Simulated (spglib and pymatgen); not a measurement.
## LiTi2O4 in Fd-3m

```cif
data_Li8O32Ti16
_chemical_formula_sum 'Li8 Ti16 O32'
_space_group_name_H-M_alt 'Fd-3m :1'
_space_group_IT_number 227
_space_group_name_Hall 'F 4d 2 3 -1d'
_cell_length_a 8.39588
_cell_length_b 8.39588
_cell_length_c 8.39588
_cell_angle_alpha 90.000
_cell_angle_beta 90.000
_cell_angle_gamma 90.000
loop_
_atom_site_label
_atom_site_type_symbol
_atom_site_symmetry_multiplicity
_atom_site_Wyckoff_symbol
_atom_site_fract_x
_atom_site_fract_y
_atom_site_fract_z
_atom_site_occupancy
Li1 Li 8 b 0.50000 0.50000 0.50000 1
Ti1 Ti 16 c 0.12500 0.12500 0.12500 1
O1 O 32 e 0.36277 0.36277 0.36277 1
```

### Question
Do the factor-group analysis of the Γ-point phonons.

### Answer
Point group m-3m, 14 atoms in the primitive cell, 42 modes. Γ = A1g + Eg + T1g + 3T2g + 2A2u + 2Eu + 5T1u + 2T2u. Acoustic: T1u. IR active: 4T1u. Raman active: A1g + Eg + 3T2g. Silent: T1g + 2A2u + 2Eu + 2T2u. (Labels as in phonopy's character tables, standard setting.)

Structure: Materials Project mp-5670, relaxed with DFT. By spglib and pymatgen, symprec 0.01 Å.
